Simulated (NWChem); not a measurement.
System: C2H5ClGe; SMILES C=[C](Cl)[GeH3]

The following NWChem deck was run.

```
start job
memory heap 200 mb stack 900 mb global 1100 mb
geometry units angstroms noautosym nocenter noautoz
  C     -1.797309    -1.002120     0.000000
  C     -0.508906    -0.655648     0.000000
  Cl     0.735386    -1.879591     0.000000
  Ge     0.165718     1.176549     0.000000
  H     -2.570538    -0.229091     0.000000
  H     -2.117165    -2.048469     0.000000
  H     -1.039466     2.132212     0.000000
  H      1.025900     1.394663    -1.253956
  H      1.025900     1.394663     1.253956
end
basis spherical
  * library 6-31g*
end
dft
  xc hfexch
  iterations 150
end
property
  shielding 8 1 2 3 4 5 6 7 8
end
task dft property
```

The geometry was optimised at PBE0/def2-SVP.

GIAO values for the isolated, static molecule; σ is the absolute isotropic shielding, δ = σ(reference) − σ with the isolated reference molecule computed at the same levels (13C: tetramethylsilane, 1H: tetramethylsilane).

Atoms are numbered as in the input.

**Question.** Predict the main results of this run. (Hartree-Fock/6-31G* (spherical d), GIAO.) Quantities: δ C1 (ppm); δ C2 (ppm); σ Cl3 (ppm); σ Ge4 (ppm); δ H5 (ppm); δ H6 (ppm); δ H7 (rotor mean) (ppm).

**Answer.** 
| Quantity | Value |
|---|---|
| δ C1 (ppm) | 132.2 |
| δ C2 (ppm) | 138.1 |
| σ Cl3 (ppm) | 819.7 |
| σ Ge4 (ppm) | 1794.0 |
| δ H5 (ppm) | 5.94 |
| δ H6 (ppm) | 5.95 |
| δ H7 (rotor mean) (ppm) | 4.36 |
